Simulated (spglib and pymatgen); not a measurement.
A powder of La2Ge4IrRh3 is tetragonal.

Simulated powder pattern, Co Kα, λ = 1.79026 Å (kinematic, ideal powder, no thermal factors, no anomalous dispersion; the 18 strongest lines at most, above 1 %, up to 2θ = 90°):

```json
[
 {"2θ (°)": "9.64", "I/Imax (%)": "7.0"},
 {"2θ (°)": "19.35", "I/Imax (%)": "16"},
 {"2θ (°)": "26.34", "I/Imax (%)": "4.7"},
 {"2θ (°)": "38.45", "I/Imax (%)": "45"},
 {"2θ (°)": "39.28", "I/Imax (%)": "10"},
 {"2θ (°)": "40.18", "I/Imax (%)": "100"},
 {"2θ (°)": "50.13", "I/Imax (%)": "52"},
 {"2θ (°)": "53.52", "I/Imax (%)": "22"},
 {"2θ (°)": "56.14", "I/Imax (%)": "15"},
 {"2θ (°)": "64.90", "I/Imax (%)": "20"},
 {"2θ (°)": "65.47", "I/Imax (%)": "9.1"},
 {"2θ (°)": "71.81", "I/Imax (%)": "19"},
 {"2θ (°)": "73.61", "I/Imax (%)": "17"},
 {"2θ (°)": "78.56", "I/Imax (%)": "12"},
 {"2θ (°)": "84.48", "I/Imax (%)": "6.1"},
 {"2θ (°)": "86.26", "I/Imax (%)": "4.9"},
 {"2θ (°)": "86.78", "I/Imax (%)": "4.5"},
 {"2θ (°)": "87.35", "I/Imax (%)": "23"}
]
```

Assign Miller indices and find the cell.

Centring P, a = b = 4.226 Å, c = 10.653 Å, α = β = γ = 90.00°. Lines: 9.64° (001), 19.35° (002), 26.34° (101), 38.45° (103), 39.28° (004), 40.18° (112), 50.13° (200), 53.52° (114), 56.14° (105), 64.90° (213), 65.47° (204), 71.81° (116), 73.61° (220), 78.56° (215), 84.48° (008), 86.26° (303), 86.78° (224), 87.35° (312). The structure behind the pattern has space group P-4m2 (No. 115); the lines alone need not fix it.

The structure is the DFT-relaxed one (GGA, GGA+U or r2SCAN) of Materials Project entry mp-1223229. Worked out with spglib and pymatgen to 0.01 Å.
